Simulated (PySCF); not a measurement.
GeH₈N₂Si, SMILES [NH]([SiH2]N)[GeH3].

Coordinates come from a r2SCAN-D4/def2-SVP optimisation. This is a generated structure with no PubChem entry under its InChIKey; it may be hypothetical. The values are those of a single conformer.

The numbers are results of PBE/def2-TZVP (PySCF), not measurements.

Gas-phase values at a fixed geometry.

* **total energy**: -2480.30978 hartree
* **highest occupied level**: -5.81 eV
* **lowest empty level**: -0.36 eV
* **orbital gap**: 5.44 eV
* **dipole moment**: 1.26 D
* **quadrupole, principal values (traceless, Buckingham form, about the centre of nuclear charge)**: -4.01, -2.62, 6.63 D·Å
* **mean static polarisability**: 74.8 bohr³ (11.09 Å³)
* **polarisability, principal values**: 64.4, 68.8, 91.4 bohr³
